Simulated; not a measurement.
Molecule: Si2H (charge 0, doublet). It need not be the lowest isomer of its formula. 
Geometry from a B3LYP-D3(BJ)/def2-TZVP optimisation:
SMILES: [Si]#[SiH]
```xyz
3

Si     0.0000     0.0000    -1.1562
Si     0.0000     0.0000     0.9798
H      0.0000     0.0000     2.4697
```
Charge 0, spin multiplicity 2.

Basis-set convergence of Hartree-Fock and MP2 correlation energies (hartree) with the program. Correlated levels leave the core frozen unless marked. Open shells are spin-unrestricted. No spin-orbit coupling. Non-relativistic.

The UHF reference is spin-contaminated (<S^2> 0.34 over the pure value in the largest basis). The T1 diagnostic of CCSD in the largest basis is 0.076, which is high, so the coupled-cluster rows are less sure than usual.

```csv
basis,functions,E(HF),"E(corr, MP2)"
cc-pV(D+d)Z,51,-578.32468,-0.15054
cc-pV(T+d)Z,92,-578.34240,-0.18412
cc-pV(Q+d)Z,158,-578.34716,-0.19700
```

Extrapolating the two largest sets (X = 3 and 4) as X^-3: E(corr) = (64·(-0.19700) - 27·(-0.18412))/37 = -0.2064 Eh, an estimate of the basis-set limit. The largest set recovers 95.4 % of it, the smallest 72.9 %.
